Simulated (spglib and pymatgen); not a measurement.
**Cs2Sb2Pd in Cmcm**

```cif
data_Cs8Pd4Sb8
_chemical_formula_sum 'Cs8 Sb8 Pd4'
_space_group_name_H-M_alt 'Cmcm'
_space_group_IT_number 63
_space_group_name_Hall '-C 2c 2'
_cell_length_a 7.69377
_cell_length_b 15.25531
_cell_length_c 6.83989
_cell_angle_alpha 90.000
_cell_angle_beta 90.000
_cell_angle_gamma 90.000
loop_
_atom_site_label
_atom_site_type_symbol
_atom_site_symmetry_multiplicity
_atom_site_Wyckoff_symbol
_atom_site_fract_x
_atom_site_fract_y
_atom_site_fract_z
_atom_site_occupancy
Cs1 Cs 4 c 0.00000 0.40027 0.25000 1
Cs2 Cs 4 c 0.00000 0.19988 0.75000 1
Sb1 Sb 8 g 0.18154 0.09896 0.25000 1
Pd1 Pd 4 a 0.00000 0.00000 0.00000 1
```

Describe the stacking of atomic layers parallel to (011) and the surface mesh of an ideal cut.

Surface mesh 7.694 Å × 16.719 Å, angle 90.0°, area 128.63 Å². The stacking repeats (up to a lateral shift) every 3.121 Å. Layers (atoms within 0.1 Å grouped), per mesh:

```json
[
 {"layer": "1", "height (Å)": "0.00", "atoms": "Sb2 Cs", "gap to next (Å)": "0.63"},
 {"layer": "2", "height (Å)": "0.63", "atoms": "Cs", "gap to next (Å)": "0.31"},
 {"layer": "3", "height (Å)": "0.94", "atoms": "Pd2", "gap to next (Å)": "0.31"},
 {"layer": "4", "height (Å)": "1.26", "atoms": "Cs", "gap to next (Å)": "0.63"},
 {"layer": "5", "height (Å)": "1.88", "atoms": "Cs Sb2", "gap to next (Å)": "1.24"}
]
```

Coordinates from mp-1078965 of the Materials Project (computed, not measured). Worked out with spglib and pymatgen to 0.01 Å.
